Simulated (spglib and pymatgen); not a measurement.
Here is the system:

```yaml
crystal:
  lattice:
    - [3.50377, -5.66776, 0.00000]
    - [3.50377, 5.66776, 0.00000]
    - [0.00000, 0.00000, 8.65100]
  atoms:
    - { symbol: Ca, position: [0.30876, 0.69124, 0.75000] }
    - { symbol: Ca, position: [0.69124, 0.30876, 0.25000] }
    - { symbol: Zr, position: [0.69263, 0.30737, 0.75000] }
    - { symbol: Zr, position: [0.30737, 0.69263, 0.25000] }
    - { symbol: Tl, position: [0.00000, 0.00000, 0.50000] }
    - { symbol: Tl, position: [0.00000, 0.00000, 0.00000] }
    - { symbol: F, position: [0.93537, 0.65145, 0.75000] }
    - { symbol: F, position: [0.06463, 0.34855, 0.25000] }
    - { symbol: F, position: [0.65145, 0.93537, 0.25000] }
    - { symbol: F, position: [0.34855, 0.06463, 0.75000] }
    - { symbol: F, position: [0.70106, 0.29894, 0.51323] }
    - { symbol: F, position: [0.29894, 0.70106, 0.48677] }
    - { symbol: F, position: [0.29894, 0.70106, 0.01323] }
    - { symbol: F, position: [0.70106, 0.29894, 0.98677] }
    - { symbol: F, position: [0.51023, 0.48977, 0.75000] }
    - { symbol: F, position: [0.48977, 0.51023, 0.25000] }
    - { symbol: F, position: [0.02252, 0.32832, 0.75000] }
    - { symbol: F, position: [0.97748, 0.67168, 0.25000] }
    - { symbol: F, position: [0.32832, 0.02252, 0.25000] }
    - { symbol: F, position: [0.67168, 0.97748, 0.75000] }
```

Question: Find the space group, the conventional cell and the occupied Wyckoff positions.

Answer: Orthorhombic, point group mmm, Pearson symbol oS40; the primitive cell holds 20 atoms. Sites, in one of the equivalent choices of origin:

Space group Cmcm (No. 63); a = 7.008 Å, b = 11.336 Å, c = 8.651 Å, α = 90.00°, β = 90.00°, γ = 90.00°

| atom | site | symmetry | x | y | z |
|---|---|---|---|---|---|
| Ca | 4c | m2m | 0.0000 | 0.3088 | 0.2500 |
| Zr | 4c | m2m | 0.0000 | 0.6926 | 0.2500 |
| Tl | 4a | 2/m.. | 0.0000 | 0.0000 | 0.0000 |
| F | 8g | ..m | 0.2066 | 0.1420 | 0.2500 |
| F | 8f | m.. | 0.0000 | 0.7011 | 0.0132 |
| F | 4c | m2m | 0.0000 | 0.5102 | 0.2500 |
| F | 8g | ..m | 0.3246 | 0.3471 | 0.2500 |

The structure is the DFT-relaxed one (GGA, GGA+U or r2SCAN) of Materials Project entry mp-1213957. Worked out with spglib and pymatgen to 0.01 Å.
